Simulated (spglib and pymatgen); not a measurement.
Space group P4₂/mnm (No. 136); a = b = 7.955 Å, c = 7.585 Å, α = β = γ = 90.00°

| atom | site | symmetry | x | y | z |
|---|---|---|---|---|---|
| Y | 4f | m.2m | 0.3424 | 0.3424 | 0.0000 |
| Y | 4g | m.2m | 0.3159 | 0.3159 | 0.5000 |
| Sn | 4d | -4.. | 0.0000 | 0.5000 | 0.2500 |
| Au | 8j | ..m | 0.1275 | 0.1275 | 0.2220 |

Question: What layers does a cut along (100) meet, and what is the surface unit cell?

Answer: Surface mesh 7.585 Å × 7.955 Å, angle 90.0°, area 60.34 Å². The stacking repeats (up to a lateral shift) every 7.955 Å. Layers (atoms within 0.1 Å grouped), per mesh:

```
layer  height (Å)  atoms  gap to next (Å)
-----  ----------  -----  ---------------
1            0.00      Y             0.21
2            0.21      Y             0.24
3            0.45    Au2             1.01
4            1.46    Sn2             1.01
5            2.48    Au2             0.24
6            2.72      Y             0.21
7            2.93      Y             1.05
8            3.98      Y             0.21
9            4.19      Y             0.24
10           4.43    Au2             1.01
11           5.44    Sn2             1.01
12           6.46    Au2             0.24
13           6.70      Y             0.21
14           6.91      Y             1.05
```

Structure: Materials Project mp-1105850, relaxed with DFT. Analysis: spglib and pymatgen, 0.01 Å.
